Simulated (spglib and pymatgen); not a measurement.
Space group Fm-3m (No. 225); a = 10.8573 Å, b = 10.8573 Å, c = 10.8573 Å, α = 90.00°, β = 90.00°, γ = 90.00°

```tsv
atom	site	symmetry	x	y	z
Cs	8c	-43m	0.2500	0.2500	0.2500
Na	4b	m-3m	0.5000	0.5000	0.5000
Sm	4a	m-3m	0.0000	0.0000	0.0000
Cl	24e	4m.m	0.0000	0.0000	0.2477
```

Problem. Describe the stacking of atomic layers parallel to (001) and the surface mesh of an ideal cut.

Solution. Surface mesh 7.677 Å × 7.677 Å, angle 90.0°, area 58.94 Å². The stacking repeats (up to a lateral shift) every 5.429 Å. Layers (atoms within 0.1 Å grouped), per mesh:

```
layer  height (Å)      atoms  formal charge  gap to next (Å)
-----  ----------  ---------  -------------  ---------------
1            0.03    Cl2 Cs2              0             2.71
2            2.74  Cl4 Na Sm              0             2.71
```

With formal charges Cs +1, Na +1, Sm +3, Cl -1: every layer is neutral, Tasker type I (non-polar).

Coordinates from mp-580541 of the Materials Project (computed, not measured). Worked out with spglib and pymatgen to 0.01 Å.
